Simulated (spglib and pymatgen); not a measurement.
Space group P6₃/mmc (No. 194); a = b = 4.018 Å, c = 16.084 Å, α = β = 90.00°, γ = 120.00°

| atom | site | symmetry | x | y | z |
|---|---|---|---|---|---|
| Cs | 2c | -6m2 | 0.3333 | 0.6667 | 0.2500 |
| Tm | 2a | -3m. | 0.0000 | 0.0000 | 0.0000 |
| S | 4f | 3m. | 0.6667 | 0.3333 | 0.0897 |

Task: Do the factor-group analysis of the Γ-point phonons.

Result: Point group 6/mmm, 8 atoms in the primitive cell, 24 modes. Γ = A1g + 2B1g + E1g + 2E2g + 3A2u + 2B2u + 3E1u + 2E2u. Acoustic: A2u + E1u. IR active: 2A2u + 2E1u. Raman active: A1g + E1g + 2E2g. Silent: 2B1g + 2B2u + 2E2u. (Labels as in phonopy's character tables, standard setting.)

Task: Can this crystal be polar, piezoelectric or chiral, and how many independent tensor components has it?

Result: 
```
Property                                                                               Result
------------------------  -------------------------------------------------------------------
Point group                                                                             6/mmm
Centre of inversion                                                                       yes
Chiral (Sohncke) group                                                                     no
Spontaneous polarisation                                                            forbidden
Dielectric tensor                                       2 independent; non-zero ε11, ε22, ε33
Piezoelectric tensor                                                                 all zero
Elastic tensor            5 independent; non-zero C11, C12, C13, C22, C23, C33, C44, C55, C66
```

(Cartesian frame: a along x, b in the xy plane; Voigt indices.)

The structure is the DFT-relaxed one (GGA, GGA+U or r2SCAN) of Materials Project entry mp-1078990. Analysis: spglib and pymatgen, 0.01 Å.
